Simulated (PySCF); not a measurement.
Gas-phase reaction: Ga(CH₃)₃ + C₃H₄ (cyclic) ⇌ GaH(CH₃)₂ + 2 C₂H₃ (vinyl)

Method: PySCF energies plus ideal-gas RRHO corrections (1 bar). † marks an energy on the PBE0/def2-TZVP geometry and frequencies; other levels use their own. Open shells (unrestricted): C₂H₃ (vinyl) (multiplicity 2); the rest are closed-shell singlets. B3LYP is the form with VWN-RPA correlation. Ga: all electrons, no relativistic terms. Methyl groups turn as free rotors in Ga(CH₃)₃, GaH(CH₃)₂. GaH(CH₃)₂: computed as isolated molecules; such fragments, hydroxides, amides, oligomers or adducts are transient or little studied in the gas. The harmonic model lacks anharmonicity and excited electronic states, which grow with temperature; levels with a mode under 35 cm⁻¹ are left out.

ΔH° and ΔS° at 298 K: B3LYP/def2-TZVP† 325 kJ, 188 J/K; BLYP/def2-TZVP† 310 kJ, 188 J/K; M06-2X/def2-TZVP† 382 kJ, 188 J/K; PBE/def2-SVP 375 kJ, 188 J/K.

### Question
With the heat capacities included, give log10 K (1 bar) at 500, 1000, 1200, 1600, 1800 K from B3LYP/def2-TZVP†, BLYP/def2-TZVP†, M06-2X/def2-TZVP†, PBE/def2-SVP.

### Answer
```csv
T (K),B3LYP/def2-TZVP†,BLYP/def2-TZVP†,M06-2X/def2-TZVP†,PBE/def2-SVP
500,-24.1,-22.5,-30.0,-29.3
1000,-7.0,-6.2,-10.0,-9.6
1200,-4.2,-3.5,-6.6,-6.3
1600,-0.6,-0.2,-2.5,-2.3
1800,0.5,1.0,-1.1,-0.9
```
